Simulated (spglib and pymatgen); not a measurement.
# Mn$_{3}$ZnN in Pm-3m

Space group Pm-3m (No. 221); a = 3.962 Å, b = 3.962 Å, c = 3.962 Å, α = 90.00°, β = 90.00°, γ = 90.00°

| atom | site | symmetry | x | y | z |
|---|---|---|---|---|---|
| Mn | 3c | 4/mm.m | 0.0000 | 0.5000 | 0.5000 |
| Zn | 1a | m-3m | 0.0000 | 0.0000 | 0.0000 |
| N | 1b | m-3m | 0.5000 | 0.5000 | 0.5000 |

How many optical modes are there at Γ, of which symmetry, and which show in IR and Raman spectra?

Point group m-3m, 5 atoms in the primitive cell, 15 modes. Γ = 4T1u + T2u. Acoustic: T1u. IR active: 3T1u. Raman active: none. Silent: T2u. (Labels as in phonopy's character tables, standard setting.)

Coordinates from mp-15805 of the Materials Project (computed, not measured). By spglib and pymatgen, symprec 0.01 Å.
